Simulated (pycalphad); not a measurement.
All values are pycalphad results on the COST 507 light-alloy database (1999) (1 atm), not direct measurements. The database dates from 1999; later assessments differ in places, in temperatures and in the compounds included. Amounts are mole fractions of atoms.

Q: Give the equilibrium state of Al-1.93Cu-2.22Mg (at.%) at 547 °C.

A: FCC_A1, fraction 0.968, with 1.6 Cu, 2.1 Mg at.%; LIQUID, fraction 0.032, with 12.6 Cu, 7.3 Mg at.%.

Q: Give the equilibrium state of Al-1.93Cu-2.22Mg (at.%) at 227 °C.

A: FCC_A1, fraction 0.925, with 0.06 Cu, 0.37 Mg at.%; SPHASE, fraction 0.075, with 25.0 Cu, 25.0 Mg at.%.

Database names, with the compositions (at.%) that they take in these runs: SPHASE: Al 50 Cu 25 Mg 25. FCC_A1 is fcc.
